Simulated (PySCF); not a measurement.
Gas-phase reaction: 2 c-Si3H6 ⇌ i-Si4H10 + 2 SiH

Energies from PySCF, thermal terms from the rigid-rotor harmonic-oscillator model, ideal gas at 1 bar. † marks an energy on the PBE0/def2-TZVP geometry and frequencies; other levels use their own. 6-31G* has spherical d functions here. Open shells (unrestricted): SiH (multiplicity 2, electronic degeneracy 4); the rest are closed-shell singlets. Spin-orbit splitting is ignored; it lowers the true energy and changes the entropy of SiH. B3LYP is the form with VWN-RPA correlation. c-Si3H6: computed as isolated molecules; such fragments, hydroxides, amides, oligomers or adducts are transient or little studied in the gas. The harmonic model lacks anharmonicity and excited electronic states, which grow with temperature; levels with a mode under 35 cm⁻¹ are left out. Internal rotation in i-Si4H10 is treated as a harmonic vibration of one conformer, which makes the entropy rough.

ΔH° and ΔS° at 298 K: B3LYP/6-31G* 325 kJ, 198 J/K; B3LYP/def2-TZVP† 333 kJ, 191 J/K; HF/def2-TZVP† 201 kJ, 191 J/K; M06-2X/def2-TZVP† 360 kJ, 191 J/K; PBE/def2-TZVP† 405 kJ, 191 J/K.

Problem. With the heat capacities included, give log10 K (1 bar) at 1200, 1400, 1600, 1800, 2000 K from B3LYP/6-31G*, B3LYP/def2-TZVP†, HF/def2-TZVP†, M06-2X/def2-TZVP†, PBE/def2-TZVP†.

Solution. 
```tsv
T (K)	B3LYP/6-31G*	B3LYP/def2-TZVP†	HF/def2-TZVP†	M06-2X/def2-TZVP†	PBE/def2-TZVP†
1200	-4.0	-4.7	1.1	-5.9	-7.8
1400	-2.0	-2.6	2.3	-3.7	-5.3
1600	-0.5	-1.1	3.2	-2.0	-3.5
1800	0.6	0.1	3.9	-0.8	-2.0
2000	1.6	1.0	4.4	0.3	-0.9
```
